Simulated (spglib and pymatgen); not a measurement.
# CaSnPt in Pnma

Space group Pnma (No. 62); a = 7.380 Å, b = 4.624 Å, c = 7.905 Å, α = 90.00°, β = 90.00°, γ = 90.00°

```csv
atom,site,symmetry,x,y,z
Ca,4c,.m.,0.0179,0.7500,0.1880
Sn,4c,.m.,0.3299,0.2500,0.0775
Pt,4c,.m.,0.2068,0.2500,0.3990
```

Q: What layers does a cut along (010) meet, and what is the surface unit cell?

A: Surface mesh 7.380 Å × 7.905 Å, angle 90.0°, area 58.34 Å². The stacking repeats (up to a lateral shift) every 4.624 Å. Layers (atoms within 0.1 Å grouped), per mesh:

```csv
layer,height (Å),atoms,gap to next (Å)
1,0.00,Ca2 Pt2 Sn2,2.31
2,2.31,Ca2 Pt2 Sn2,2.31
```

Coordinates from mp-1102040 of the Materials Project (computed, not measured). (spglib and pymatgen; tolerance 0.01 Å.)
